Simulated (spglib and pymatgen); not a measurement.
## K3RhF6: a form to analyse

```yaml
crystal:
  lattice:
    - [0.00000, 4.41057, 4.41057]
    - [4.41057, 0.00000, 4.41057]
    - [4.41057, 4.41057, 0.00000]
  atoms:
    - { symbol: K, position: [0.25000, 0.25000, 0.25000] }
    - { symbol: K, position: [0.75000, 0.75000, 0.75000] }
    - { symbol: K, position: [0.50000, 0.50000, 0.50000] }
    - { symbol: Rh, position: [0.00000, 0.00000, 0.00000] }
    - { symbol: F, position: [0.22407, 0.22407, 0.77593] }
    - { symbol: F, position: [0.77593, 0.77593, 0.22407] }
    - { symbol: F, position: [0.77593, 0.22407, 0.22407] }
    - { symbol: F, position: [0.22407, 0.77593, 0.77593] }
    - { symbol: F, position: [0.22407, 0.77593, 0.22407] }
    - { symbol: F, position: [0.77593, 0.22407, 0.77593] }
```

Task: Compute the reciprocal basis b1, b2, b3 (a_i·b_j = 2π δ_ij).

Result: rows in 1/Å:
```
-0.7123   0.7123   0.7123
 0.7123  -0.7123   0.7123
 0.7123   0.7123  -0.7123
```

Zone volume 1.446 Å⁻³.

Task: Reduce the Γ-centred 10×10×10 Monkhorst–Pack mesh by symmetry and time reversal: how many points are left?

Result: 47 of 1000.

Task: Give a standard band path and its points in this reciprocal basis.

Result: Several could match; the one computed here: the path of Hinuma et al. (seekpath, lattice type cF2): Γ–X, X–U, K–Γ, Γ–L, L–W, W–X.

```tsv
point	k1	k2	k3
Γ	0.0000	0.0000	0.0000
X	0.5000	0.0000	0.5000
U	0.6250	0.2500	0.6250
K	0.3750	0.3750	0.7500
L	0.5000	0.5000	0.5000
W	0.5000	0.2500	0.7500
```

Structure: Materials Project mp-1111856, relaxed with DFT. Worked out with spglib and pymatgen to 0.01 Å.
